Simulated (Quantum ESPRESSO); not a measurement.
```yaml
crystal:
  lattice:
    - [0.00000, 4.16568, 4.16568]
    - [4.16568, 0.00000, 4.16568]
    - [4.16568, 4.16568, 0.00000]
  atoms:
    - { symbol: Sr, position: [0.25000, 0.25000, 0.25000] }
    - { symbol: Sr, position: [0.75000, 0.75000, 0.75000] }
    - { symbol: Lu, position: [0.50000, 0.50000, 0.50000] }
    - { symbol: Nb, position: [0.00000, 0.00000, 0.00000] }
    - { symbol: O, position: [0.75906, 0.24094, 0.24094] }
    - { symbol: O, position: [0.24094, 0.75906, 0.75906] }
    - { symbol: O, position: [0.24094, 0.75906, 0.24094] }
    - { symbol: O, position: [0.75906, 0.24094, 0.75906] }
    - { symbol: O, position: [0.24094, 0.24094, 0.75906] }
    - { symbol: O, position: [0.75906, 0.75906, 0.24094] }
```
Geometry: a computed entry of the Materials Project; it was not checked against measured cells. It is Sr2LuNbO6 in Fm-3m; whether this form has been observed was not checked. Stability against distortions was not tested. Forces on the atoms reach 1.19 eV/Å at this level. The run has no spin polarisation.

A lattice sum over point charges, one formal value an element (Sr +2, Lu +3, Nb +5, O -2), with no Sternheimer factor, costs far less than a self-consistent run. Taken along the main axis of each site's self-consistent tensor, it gives:

```json
[
 {"site": "O (atoms 5, 6, 7, 8, 9, 10)", "V along that axis, point charges (a.u.)": "0.185"}
]
```

Question: How do the values of the PAW reconstruction of the field gradient on a scalar-relativistic PBE ground state (a modified build of Quantum ESPRESSO, JTH datasets) compare?

Answer: 
```
site  Vzz, PAW (a.u.)  PAW over point charges
----  ---------------  ----------------------
O              -0.150                    -0.8
```
Along that axis the sign differs on O.  Cores are frozen. Against all-electron runs on small test molecules, this scheme's |Vzz| missed by −2 to +6 % on O.
